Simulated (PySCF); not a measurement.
Gas-phase reaction: Si(OH)₄ + 3 SiH₄ = 4 H₃SiOH

Computed with PySCF and rigid-rotor harmonic-oscillator thermochemistry at 1 bar. † marks an energy on the PBE0/def2-TZVP geometry and frequencies; other levels use their own. MP2 and CCSD(T) freeze the core. 6-31G* has spherical d functions here. All species are closed-shell singlets. H₃SiOH: computed as isolated molecules; such fragments, hydroxides, amides, oligomers or adducts are transient or little studied in the gas. MP2 isn't extrapolated to the basis-set limit. CCSD(T) isn't extrapolated to the basis-set limit.

| level | ΔH°(298 K), kJ |
|---|---|
| BLYP/def2-TZVP† | [?] |
| CCSD(T)/def2-SVP† | [?] |
| HF/6-31G* | 123 |
| HF/def2-TZVP† | 108 |
| M06-2X/def2-TZVP† | 117 |
| MP2/def2-SVP† | [?] |
| PBE/def2-SVP | 121 |
| PBE/def2-TZVP† | [?] |
| PBE0/def2-SVP† | 126 |
| PBE0/def2-TZVP | 115 |
| LDA/def2-TZVP† | 131 |

Problem. What belongs in the gaps?

Solution. 
- BLYP/def2-TZVP†, ΔH°(298 K), kJ: 102
- CCSD(T)/def2-SVP†, ΔH°(298 K), kJ: 125
- MP2/def2-SVP†, ΔH°(298 K), kJ: 122
- PBE/def2-TZVP†, ΔH°(298 K), kJ: 111
